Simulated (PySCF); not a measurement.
Gas-phase reaction: B2H6 + 2 C3H6 (cyclic) ⇌ 2 B(CH3)3

Method: PySCF energies plus ideal-gas RRHO corrections (1 bar). † marks an energy on the PBE0/def2-TZVP geometry and frequencies; other levels use their own. MP2 freezes the core. 6-31G* has spherical d functions here. All species are closed-shell singlets. B3LYP is the form with VWN-RPA correlation. MP2 isn't extrapolated to the basis-set limit.

MP2/def2-SVP† gives ΔH°(298 K) = -365 kJ.

What do B3LYP/6-31G*, LDA/def2-TZVP†, PBE0/def2-SVP† give?

B3LYP/6-31G*: -367 kJ; LDA/def2-TZVP†: -355 kJ; PBE0/def2-SVP†: -366 kJ. For scale, ΔH°(298 K) is -365 kJ at this level, -380 kJ at ωB97M-V/def2-TZVP†, and runs from -409 to -350 kJ over the 18 levels computed.
